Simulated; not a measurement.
Input (BLYP/def2-TZVPD):

Input for the program:
```yaml
crystal:
  periodic: [false, false, false]
  atoms:
    - {symbol: Si, position_ang: [-1.09170908, -0.42147452, 0.05912026]}
    - {symbol: Si, position_ang: [1.09170908, 0.42147452, -0.05912026]}
    - {symbol: H, position_ang: [-1.80417259, 0.13430899, -1.16431801]}
    - {symbol: H, position_ang: [-1.78305292, 0.40210078, 1.13479131]}
    - {symbol: H, position_ang: [1.78305292, -0.40210078, -1.13479131]}
    - {symbol: H, position_ang: [1.80417259, -0.13430899, 1.16431801]}
basis:
  gaussian:
    orbitals: def2-TZVPD
hamiltonian:
  xc: {name: BLYP}
total_charge: -1
magnetization: {spin_polarized: true, initial_magnetization: 1}
output: {forces: true}
```

Output:

```
Functional definition: BLYP
integrals: 0.04 GiB planned
754 factors; their error is unknown
mean field: 0.40 GiB planned
mean field evaluation 1: about -15818.7525 eV, gradient 1.1e1 eV
mean field evaluation 2: about -15819.2528 eV, gradient 7.6e0 eV
mean field evaluation 4: about -15819.7660 eV, gradient 6.3e-1 eV
mean field evaluation 8: about -15819.7565 eV, gradient 3.3e-3 eV
mean field evaluation 16: about -15817.7568 eV, gradient 3.3e0 eV
mean field -15819.75649020 eV, -581.3653279989 hartree, gradient 1.7e-5 eV, S^2 0.755691; 0 other end points of the search recorded, 0 dependent functions left out
the calculation of the forces begins
reference -15819.75683600 eV, -581.3653407066 hartree; 17, 16 occupied and 105, 106 virtual orbitals, 754 factors
Total energy: -15819.75683600 eV, -581.3653407066 hartree
Atom 0 at    -1.091709    -0.421475     0.059120 Å, force    -0.021316    -0.164973     0.019411 eV/Å
Atom 1 at     1.091709     0.421475    -0.059120 Å, force     0.021316     0.164973    -0.019411 eV/Å
Atom 2 at    -1.804173     0.134309    -1.164318 Å, force    -0.071713     0.046517    -0.107187 eV/Å
Atom 3 at    -1.783053     0.402101     1.134791 Å, force    -0.069857     0.070056     0.094910 eV/Å
Atom 4 at     1.783053    -0.402101    -1.134791 Å, force     0.069857    -0.070056    -0.094910 eV/Å
Atom 5 at     1.804173    -0.134309     1.164318 Å, force     0.071713    -0.046517     0.107187 eV/Å
Dipole moment:    -0.000000     0.000000    -0.000000 e Å
```
